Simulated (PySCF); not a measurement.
Gas-phase reaction: GeH4 + 2 C2H5 = Ge(CH3)4 + 2 H

Computed with PySCF and rigid-rotor harmonic-oscillator thermochemistry at 1 bar. † marks an energy on the PBE0/def2-TZVP geometry and frequencies; other levels use their own. MP2 freezes the core. 6-31G* has spherical d functions here. Open shells (unrestricted): C2H5 (multiplicity 2), H (multiplicity 2); the rest are closed-shell singlets. Ge: all electrons, no relativistic terms. MP2 isn't extrapolated to the basis-set limit.

HF/6-31G* gives ΔH°(298 K) = 73 kJ.

### Question
What do LDA/def2-TZVP†, PBE0/def2-SVP†, MP2/def2-TZVPP† give?

### Answer
LDA/def2-TZVP†: -19 kJ; PBE0/def2-SVP†: 19 kJ; MP2/def2-TZVPP†: -66 kJ. For scale, ΔH°(298 K) is 73 kJ at this level, -1 kJ at ωB97M-V/def2-TZVP†, and runs from -66 to 128 kJ over the 18 levels computed († marks an energy on the PBE0/def2-TZVP geometry).
